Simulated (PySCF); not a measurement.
disilene cation (H₄Si₂), SMILES [SiH2]=[SiH2] (connectivity only; charge and spin as stated), charge +1, multiplicity 2.

Geometry: PBE0-D3(BJ)/def2-TZVP. The spin state was assumed, not searched.

The numbers are results of TDA-PBE0/def2-TZVPD in PySCF, not measurements.

Vertical excitations. Gas-phase values at a fixed geometry.

```csv
state,energy (eV),λ (nm),f,main pairs
root 1,3.43,361,0.159,α HOMO→LUMO 95 %
root 2,3.63,342,0.000,β HOMO→LUMO 99 %
root 3,4.54,273,0.000,β HOMO−1→LUMO 96 %
root 4,4.81,258,0.000,"α HOMO→LUMO+1 76 %, β HOMO−2→LUMO 22 %"
root 5,5.02,247,0.000,"α HOMO→LUMO+2 80 %, α HOMO−1→LUMO 17 %"
root 6,5.15,241,0.000,"α HOMO→LUMO+1 23 %, α HOMO−2→LUMO 6 %, β HOMO−2→LUMO 66 %"
root 7,5.40,229,0.000,"α HOMO−1→LUMO 78 %, α HOMO→LUMO+2 17 %"
root 8,6.07,204,0.029,α HOMO→LUMO+3 97 %
root 9,6.09,204,0.000,"α HOMO−2→LUMO 90 %, β HOMO−2→LUMO 8 %"
root 10,6.35,195,0.000,β HOMO→LUMO+1 93 %
```
Unrestricted roots are not spin-pure.
